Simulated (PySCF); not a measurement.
Gas-phase reaction: 4 C₄H₆ (butadiene) → 4 C₃H₄ (cyclic) + C₄H₈ (cis-2-butene)

Method: PySCF energies plus ideal-gas RRHO corrections (1 bar). 'Table' is the NASA 1993 thermochemical table (part measured, part estimated). † marks an energy on the PBE0/def2-TZVP geometry and frequencies; other levels use their own. MP2 freezes the core. 6-31G* has spherical d functions here. All species are closed-shell singlets. B3LYP is the form with VWN-RPA correlation. MP2 isn't extrapolated to the basis-set limit. The table's entry may be an old estimate for C₃H₄ (cyclic), C₄H₈ (cis-2-butene) (not checked at source).

```json
[
 {"level": "table", "ΔH°(298 K), kJ": "661.0"},
 {"level": "B3LYP/6-31G*", "ΔH°(298 K), kJ": "?"},
 {"level": "HF/6-31G*", "ΔH°(298 K), kJ": "712.7"},
 {"level": "M06-2X/def2-TZVP†", "ΔH°(298 K), kJ": "?"},
 {"level": "MP2/def2-TZVPP†", "ΔH°(298 K), kJ": "?"},
 {"level": "PBE/def2-TZVP†", "ΔH°(298 K), kJ": "?"},
 {"level": "PBE0/def2-SVP†", "ΔH°(298 K), kJ": "615.9"},
 {"level": "ωB97X-V/def2-TZVP†", "ΔH°(298 K), kJ": "623.9"}
]
```

Complete the blanks.


- B3LYP/6-31G*, ΔH°(298 K), kJ: 680.7
- M06-2X/def2-TZVP†, ΔH°(298 K), kJ: 606.2
- MP2/def2-TZVPP†, ΔH°(298 K), kJ: 648.1
- PBE/def2-TZVP†, ΔH°(298 K), kJ: 643.6
